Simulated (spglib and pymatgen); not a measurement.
Dy3Ga8Rh3: a form to analyse

Dy₃Ga₈Rh₃: orthorhombic, a = 4.2255 Å, b = 9.8935 Å, c = 12.3141 Å, α = 90.00°, β = 90.00°, γ = 90.00°.

Problem. Give the spacings of the planes (121) and (2 -2 3) and the angle between them.

Solution. d(121) = 3.109 Å, d(2 -2 3) = 1.756 Å, angle between normals 60.2°; both lie in the zone [8 -1 -6].

Problem. Compute d for (123) and (-1 0 3) and their interplanar angle.

Solution. d(123) = 2.530 Å, d(-1 0 3) = 2.944 Å, angle between normals 88.6°; both lie in the zone [3 -3 1].

Problem. Give the spacings of the planes (-1 3 2) and (012) and the angle between them.

Solution. d(-1 3 2) = 2.395 Å, d(012) = 5.227 Å, angle between normals 44.4°; both lie in the zone [4 2 -1].

Coordinates from mp-1104487 of the Materials Project (computed, not measured). (spglib and pymatgen; tolerance 0.01 Å.)
